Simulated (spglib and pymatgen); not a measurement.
Space group Pnnm (No. 58); a = 6.433 Å, b = 6.632 Å, c = 4.382 Å, α = β = γ = 90.00°

```tsv
atom	site	symmetry	x	y	z
Rb	4g	..m	0.3529	0.2761	0.0000
O	2a	..2/m	0.0000	0.0000	0.0000
```

### Question
Generate every atomic position in the conventional cell.

### Answer
6 atoms, in fractional coordinates:

```json
[
 {"atom": "Rb", "x": "0.1471", "y": "0.7761", "z": "0.5000"},
 {"atom": "Rb", "x": "0.3529", "y": "0.2761", "z": "0.0000"},
 {"atom": "Rb", "x": "0.6471", "y": "0.7239", "z": "0.0000"},
 {"atom": "Rb", "x": "0.8529", "y": "0.2239", "z": "0.5000"},
 {"atom": "O", "x": "0.0000", "y": "0.0000", "z": "0.0000"},
 {"atom": "O", "x": "0.5000", "y": "0.5000", "z": "0.5000"}
]
```

Coordinates from mp-1101405 of the Materials Project (computed, not measured). Analysis: spglib and pymatgen, 0.01 Å.
